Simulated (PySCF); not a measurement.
Gas-phase reaction: C4H10 (n-butane) + C4H6 (butadiene) = 4 C2H4

Computed with PySCF and rigid-rotor harmonic-oscillator thermochemistry at 1 bar. 'Table' is the NASA 1993 thermochemical table (part measured, part estimated). S°(298 K) at PBE0/def2-TZVP differs from the NASA 1993 table for C4H10 (n-butane) (-9 J/mol/K); whether the harmonic model or the table's entry is off was not settled. † marks an energy on the PBE0/def2-TZVP geometry and frequencies; other levels use their own. MP2 and CCSD(T) freeze the core. 6-31G* has spherical d functions here. All species are closed-shell singlets. B3LYP is the form with VWN-RPA correlation. MP2 isn't extrapolated to the basis-set limit; its ΔH°(298 K) is 268.9 kJ in def2-SVP and 249.6 kJ in def2-TZVPP. CCSD(T) isn't extrapolated to the basis-set limit. The harmonic model lacks anharmonicity and excited electronic states, which grow with temperature; levels with a mode under 35 cm⁻¹ are left out. Internal rotation in C4H10 (n-butane), C4H6 (butadiene) is treated as a harmonic vibration of one conformer, which makes the entropy rough.

ΔH° and ΔS° at 298 K: table 226 kJ, 289 J/K; B3LYP/6-31G* 239 kJ, 300 J/K; CCSD(T)/def2-SVP† 240 kJ, 299 J/K; HF/6-31G* 214 kJ, 301 J/K; MP2/def2-TZVPP† 250 kJ, 299 J/K.

### Question
With the heat capacities included, give log10 K at 500, 600, 1000, 1400, 1600 K for each.

### Answer
```json
[
 {"T (K)": "500", "table": "-8.6", "B3LYP/6-31G*": "-9.4", "CCSD(T)/def2-SVP†": "-9.5", "HF/6-31G*": "-6.6", "MP2/def2-TZVPP†": "-10.5"},
 {"T (K)": "600", "table": "-4.7", "B3LYP/6-31G*": "-5.2", "CCSD(T)/def2-SVP†": "-5.4", "HF/6-31G*": "-2.9", "MP2/def2-TZVPP†": "-6.2"},
 {"T (K)": "1000", "table": "2.8", "B3LYP/6-31G*": "3.0", "CCSD(T)/def2-SVP†": "2.8", "HF/6-31G*": "4.4", "MP2/def2-TZVPP†": "2.3"},
 {"T (K)": "1400", "table": "5.9", "B3LYP/6-31G*": "6.3", "CCSD(T)/def2-SVP†": "6.2", "HF/6-31G*": "7.4", "MP2/def2-TZVPP†": "5.8"},
 {"T (K)": "1600", "table": "6.8", "B3LYP/6-31G*": "7.3", "CCSD(T)/def2-SVP†": "7.2", "HF/6-31G*": "8.3", "MP2/def2-TZVPP†": "6.9"}
]
```
Ten kJ in ΔG° is worth 1.04 decades in K at 500 K and 0.33 at 1600 K. Holding ΔH° and ΔS° at their 298 K values would give 7.7 (table), 7.8 (B3LYP/6-31G*), 7.8 (CCSD(T)/def2-SVP†) at 1600 K.
